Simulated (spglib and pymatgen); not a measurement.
## SrSb$_{2}$ in P2₁/m

Space group P2₁/m (No. 11); a = 4.921 Å, b = 4.360 Å, c = 9.330 Å, α = γ = 90.00°, β = 102.08°

| atom | site | symmetry | x | y | z |
|---|---|---|---|---|---|
| Sr | 2e | m | 0.4124 | 0.7500 | 0.2858 |
| Sb | 2e | m | 0.1846 | 0.2500 | 0.9804 |
| Sb | 2e | m | 0.0456 | 0.7500 | 0.6081 |

Problem. List all atoms of the conventional cell.

Solution. 6 atoms, in fractional coordinates:

| atom | x | y | z |
|---|---|---|---|
| Sr | 0.4124 | 0.7500 | 0.2858 |
| Sr | 0.5876 | 0.2500 | 0.7142 |
| Sb | 0.1846 | 0.2500 | 0.9804 |
| Sb | 0.8154 | 0.7500 | 0.0196 |
| Sb | 0.0456 | 0.7500 | 0.6081 |
| Sb | 0.9544 | 0.2500 | 0.3919 |

Coordinates from mp-10636 of the Materials Project (computed, not measured). (spglib and pymatgen; tolerance 0.01 Å.)
